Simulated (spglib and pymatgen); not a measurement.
Total pair distribution g(r) of the ideal crystal, all pairs weighted alike, broadened by a Gaussian of σ = 0.08 Å:

```
r (Å) | g(r)
      2.0 |  0.00
      2.1 |  0.07
      2.2 | ##### 1.09
      2.3 | ############### 3.41
      2.4 | ########## 2.24
      2.5 | # 0.31
      2.6 |  0.01
      2.7 |  0.00
      2.8 |  0.00
      2.9 |  0.00
      3.0 |  0.01
      3.1 | ## 0.43
      3.2 | ################ 3.82
      3.3 | ############################## 7.04
      3.4 | ############ 2.73
      3.5 | # 0.22
      3.6 |  0.00
      3.7 |  0.00
      3.8 |  0.03
      3.9 | ## 0.42
      4.0 | ###### 1.47
      4.1 | ##### 1.08
      4.2 | # 0.17
      4.3 |  0.01
      4.4 |  0.01
      4.5 | # 0.35
      4.6 | ######## 1.76
      4.7 | ######## 1.89
      4.8 | ## 0.42
      4.9 |  0.02
      5.0 |  0.11
      5.1 | ##### 1.21
      5.2 | ############ 2.84
      5.3 | ###### 1.39
      5.4 | # 0.15
      5.5 | # 0.20
      5.6 | ######### 2.12
      5.7 | #################### 4.73
      5.8 | ######### 2.22
      5.9 | # 0.22
      6.0 |  0.00
```

### Question
Which structure gives this pair distribution?
(A) BaYb2NiO5, Immm (No. 71), a = 3.7985 Å, b = 5.7170 Å, c = 10.8450 Å, α = β = γ = 90.00°
(B) Ba2YbSbO6, Fm-3m (No. 225), a = b = c = 9.3143 Å, α = β = γ = 90.00°
(C) Ba2YbReO6, Fm-3m (No. 225), a = b = c = 8.4281 Å, α = β = γ = 90.00°
(D) Ba2LaSbO6, P2₁/c (No. 14), a = 6.1727 Å, b = 6.1818 Å, c = 10.6985 Å, α = γ = 90.00°, β = 125.13°

### Answer
B, Ba2YbSbO6, Fm-3m (No. 225), a = b = c = 9.3143 Å, α = β = γ = 90.00°

Other candidates: BaYb2NiO5, DFT-relaxed, Materials Project mp-18752; Ba2YbReO6, DFT-relaxed, Materials Project mp-13935; Ba2LaSbO6, DFT-relaxed, Materials Project mp-556375.

Structure: Materials Project mp-14223, relaxed with DFT. (spglib and pymatgen; tolerance 0.01 Å.)
